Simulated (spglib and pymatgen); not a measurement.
Space group I4₁22 (No. 98); a = 8.038 Å, b = 8.038 Å, c = 4.726 Å, α = 90.00°, β = 90.00°, γ = 90.00°

```
atom  site  symmetry       x       y       z
----  ----  --------  ------  ------  ------
Cd      4a      2.22  0.0000  0.0000  0.0000
As      8f       .2.  0.2500  0.0617  0.3750
```

In the conventional cell, repeated periodically, the As atom at (0.2500, 0.0617, 0.3750) of the first cell is removed; no atom relaxes.

Q: What space group results, and how do the sites split?

A: Monoclinic, point group 2 (order 2, from 8), Pearson symbol mP11. Sites in one of the equivalent settings:

Space group P2 (No. 3); a = 4.726 Å, b = c = 8.038 Å, α = β = γ = 90.00°

```csv
atom,site,symmetry,x,y,z
Cd,2e,1,0.1250,0.5000,0.2500
Cd,2e,1,0.3750,0.0000,0.2500
As,2e,1,0.2500,0.2500,0.6883
As,1c,2,0.5000,0.5617,0.0000
As,2e,1,0.7500,0.7500,0.1883
As,1d,2,0.5000,0.4383,0.5000
As,1b,2,0.0000,0.0617,0.5000
```

Coordinates from mp-471 of the Materials Project (computed, not measured). Analysis: spglib and pymatgen, 0.01 Å.
